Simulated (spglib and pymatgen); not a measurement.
Space group I4/mcm (No. 140); a = 6.933 Å, b = 6.933 Å, c = 5.652 Å, α = 90.00°, β = 90.00°, γ = 90.00°

```csv
atom,site,symmetry,x,y,z
Tl,8h,m.2m,0.3402,0.1598,0.0000
Pt,4a,422,0.0000,0.0000,0.2500
```

Problem. List all atoms of the conventional cell.

Solution. 12 atoms, in fractional coordinates:

| atom | x | y | z |
|---|---|---|---|
| Tl | 0.1598 | 0.3402 | 0.5000 |
| Tl | 0.1598 | 0.6598 | 0.0000 |
| Tl | 0.3402 | 0.1598 | 0.0000 |
| Tl | 0.3402 | 0.8402 | 0.5000 |
| Tl | 0.6598 | 0.1598 | 0.5000 |
| Tl | 0.6598 | 0.8402 | 0.0000 |
| Tl | 0.8402 | 0.3402 | 0.0000 |
| Tl | 0.8402 | 0.6598 | 0.5000 |
| Pt | 0.0000 | 0.0000 | 0.2500 |
| Pt | 0.0000 | 0.0000 | 0.7500 |
| Pt | 0.5000 | 0.5000 | 0.2500 |
| Pt | 0.5000 | 0.5000 | 0.7500 |

Coordinates from mp-571160 of the Materials Project (computed, not measured). Worked out with spglib and pymatgen to 0.01 Å.
